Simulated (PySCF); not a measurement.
Gas-phase reaction: Sn(OH)₂ ⇌ SnO + H + OH

Method: PySCF energies (xtb for GFN2) plus ideal-gas RRHO corrections (1 bar). † marks an energy on the PBE0/def2-TZVP geometry and frequencies; other levels use their own. MP2 freezes the core. Open shells (unrestricted): H (multiplicity 2), OH (multiplicity 2, electronic degeneracy 4); the rest are closed-shell singlets. GFN2 has no spin-polarisation term. Spin-orbit splitting is ignored; it lowers the true energy and changes the entropy of OH. B3LYP is the form with VWN-RPA correlation. Sn: scalar-relativistic def2 core potential, no spin-orbit coupling. Sn(OH)₂: computed as isolated molecules; such fragments, hydroxides, amides, oligomers or adducts are transient or little studied in the gas. MP2 isn't extrapolated to the basis-set limit; its ΔH°(298 K) is 604.3 kJ in def2-SVP and 645.7 kJ in def2-TZVPP. The harmonic model lacks anharmonicity and excited electronic states, which grow with temperature; levels with a mode under 35 cm⁻¹ are left out. Internal rotation in Sn(OH)₂ is treated as a harmonic vibration of one conformer, which makes the entropy rough.

ΔH° and ΔS° at 298 K: B3LYP/def2-TZVP† 649 kJ, 236 J/K; BLYP/def2-TZVP† 628 kJ, 236 J/K; GFN2-xTB 812 kJ, 225 J/K; MP2/def2-TZVPP† 646 kJ, 236 J/K; PBE0/def2-SVP† 656 kJ, 236 J/K.

### Question
With the heat capacities included, give log10 K (1 bar) at 500, 600, 1200, 1400, 2500 K from B3LYP/def2-TZVP†, BLYP/def2-TZVP†, GFN2-xTB, MP2/def2-TZVPP†, PBE0/def2-SVP†.

### Answer
```csv
T (K),B3LYP/def2-TZVP†,BLYP/def2-TZVP†,GFN2-xTB,MP2/def2-TZVPP†,PBE0/def2-SVP†
500,-55.5,-53.2,-73.1,-55.1,-56.2
600,-44.1,-42.3,-59.0,-43.8,-44.7
1200,-15.8,-14.9,-23.6,-15.7,-16.1
1400,-11.8,-11.0,-18.6,-11.7,-12.1
2500,-1.2,-0.8,-5.4,-1.2,-1.4
```
